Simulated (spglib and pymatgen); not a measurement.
A powder of Er$_{2}$AlFe$_{3}$ is trigonal.

Simulated powder pattern, Mo Kα, λ = 0.71073 Å (kinematic, ideal powder, no thermal factors, no anomalous dispersion; the 18 strongest lines at most, above 1 %, up to 2θ = 45°):

| 2θ (°) | I/Imax (%) |
|---|---|
| 9.55 | 53 |
| 15.56 | 100 |
| 15.64 | 68 |
| 18.26 | 57 |
| 18.32 | 94 |
| 18.35 | 74 |
| 19.17 | 19 |
| 27.08 | 15 |
| 27.21 | 43 |
| 27.26 | 15 |
| 28.82 | 16 |
| 28.88 | 31 |
| 28.92 | 25 |
| 31.42 | 28 |
| 31.58 | 28 |
| 35.28 | 14 |
| 35.38 | 19 |
| 36.72 | 14 |

Problem. Assign Miller indices and find the cell.

Solution. Centring R, a = b = 5.224 Å, c = 12.889 Å, α = β = 90.00°, γ = 120.00°. Lines: 9.55° (1 0 -1 1), 15.56° (1 0 -1 4), 15.64° (1 1 -2 0), 18.26° (0 1 -1 5), 18.32° (1 1 -2 3), 18.35° (0 2 -2 1), 19.17° (2 0 -2 2), 27.08° (0 1 -1 8), 27.21° (2 1 -3 4), 27.26° (3 0 -3 0), 28.82° (0 2 -2 7), 28.88° (1 2 -3 5), 28.92° (3 0 -3 3)+(0 3 -3 3), 31.42° (2 0 -2 8), 31.58° (2 2 -4 0), 35.28° (1 2 -3 8), 35.38° (1 3 -4 4), 36.72° (3 1 -4 5). The structure behind the pattern has space group R-3m, hexagonal axes (No. 166); the lines alone need not fix it.

Coordinates from mp-1225058 of the Materials Project (computed, not measured). Analysis: spglib and pymatgen, 0.01 Å.
